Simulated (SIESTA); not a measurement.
SIESTA 5.4.2, DFT, PBE, numerical atomic orbitals DZP, PseudoDojo PBE standard norm-conserving (rewritten from UPF to PSML): Hf2Si, supercell, atoms displaced (from the phase in space group 140, mp-9938) (Si4Hf8), 12 atoms. Basis and mesh were picked for this test and aren't claimed converged.

```
Property                                                             Value
-------------------------------  -----------------------------------------
cell                             5.30, 10.61, 5.30 Å; 103.7, 103.7, 121.7°
distance to the nearest atom                                2.54 to 2.78 Å
task                                                                   scf
k mesh                                                               6×4×4
PAO.BasisSize                                                          DZP
PAO.EnergyShift                                                    0.01 Ry
ElectronicTemperature                                                300 K
MaxSCFIterations                                                       200
SCF.Mixer.Method                                                     Pulay
SCF.Mixer.Weight                                                      0.25
SCF.Mixer.History                                                        6
SCF.DM.Tolerance                                                    0.0001
Diag.ParallelOverK                                                    true
SolutionMethod                                            diagon (default)
Diag.Algorithm                                Divide-and-Conquer (default)
SCF.Mix                                              Hamiltonian (default)
SCF.H.Tolerance                                         0.001 eV (default)
SCF.Mixer.Variant                                         stable (default)
k-points (reference run)                                                60
basis orbitals (reference run)                                         204
electrons (reference run)                                              112
real-space mesh (reference run)                                  60×120×72
```

```xyz
12
Lattice="-3.2753 3.2753 2.5828 6.5507 -6.5507 5.1657 3.2753 3.2753 -2.5828" Properties=species:S:1:pos:R:3 pbc="T T T"
Si     3.2589     3.2641     1.3190
Si     3.2821     3.2511    -1.3078
Si     3.3042    -3.2808     6.4723
Si     3.3205    -3.2295     3.8616
Hf     1.0118     2.2539     2.5774
Hf     2.2274     0.9905     0.0019
Hf     1.0450     4.3056    -0.0062
Hf     2.2683    -1.0230     2.5567
Hf     4.3170    -1.1095     5.2221
Hf     5.5434    -2.2928     2.5372
Hf     4.3127     0.9907     2.5464
Hf     5.5353    -4.2820     5.2260
```

Yardstick: the run with MeshCutoff = 400 Ry, which is not proven converged either. One run each, on a shared machine, so no times are given.

Measured:

```tsv
setting	mesh	energy against the reference	difference in forces (largest component)	difference in pressure
the reference	60×120×72	—	—	—
MeshCutoff = 300 Ry	50×96×54	−0.54 meV/atom	4.6 meV/Å	0.011 GPa
MeshCutoff = 200 Ry	40×80×48	−2.0 meV/atom	5.4 meV/Å	0.034 GPa
MeshCutoff = 100 Ry	30×50×30	−24 meV/atom	13 meV/Å	0.31 GPa
```

Problem. Predict the row for MeshCutoff = 150 Ry.

Solution. mesh: 36×72×48; energy against the reference: −3.7 meV/atom; difference in forces (largest component): 7.5 meV/Å; difference in pressure: 0.052 GPa. Total energies are compared here; the mesh comes in steps, so neighbouring cutoffs can share one.
